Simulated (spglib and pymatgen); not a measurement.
## Rb2NaPbF6: one structure

```
CELL_PARAMETERS angstrom
      0.00000     4.56360     4.56360
      4.56360     0.00000     4.56360
      4.56360     4.56360     0.00000
ATOMIC_POSITIONS crystal
  Rb 0.25000 0.25000 0.25000
  Rb 0.75000 0.75000 0.75000
  Na 0.50000 0.50000 0.50000
  Pb 0.00000 0.00000 0.00000
  F  0.24768 0.75232 0.75232
  F  0.75232 0.24768 0.24768
  F  0.75232 0.24768 0.75232
  F  0.24768 0.75232 0.24768
  F  0.75232 0.75232 0.24768
  F  0.24768 0.24768 0.75232
```

Problem. Give the reciprocal lattice vectors (with 2π) and the volume of the Brillouin zone.

Solution. rows in 1/Å:
```
-0.6884   0.6884   0.6884
 0.6884  -0.6884   0.6884
 0.6884   0.6884  -0.6884
```

Zone volume 1.305 Å⁻³.

Problem. Reduce the Γ-centred 4×4×4 Monkhorst–Pack mesh by symmetry and time reversal: how many points are left?

Solution. 8 of 64.

Problem. Give a standard band path and its points in this reciprocal basis.

Solution. This is not unique; one that fits is the path of Hinuma et al. (seekpath, lattice type cF2): Γ–X, X–U, K–Γ, Γ–L, L–W, W–X.

```
point      k1      k2      k3
-----  ------  ------  ------
Γ      0.0000  0.0000  0.0000
X      0.5000  0.0000  0.5000
U      0.6250  0.2500  0.6250
K      0.3750  0.3750  0.7500
L      0.5000  0.5000  0.5000
W      0.5000  0.2500  0.7500
```

Structure: Materials Project mp-989569, relaxed with DFT. Analysis: spglib and pymatgen, 0.01 Å.
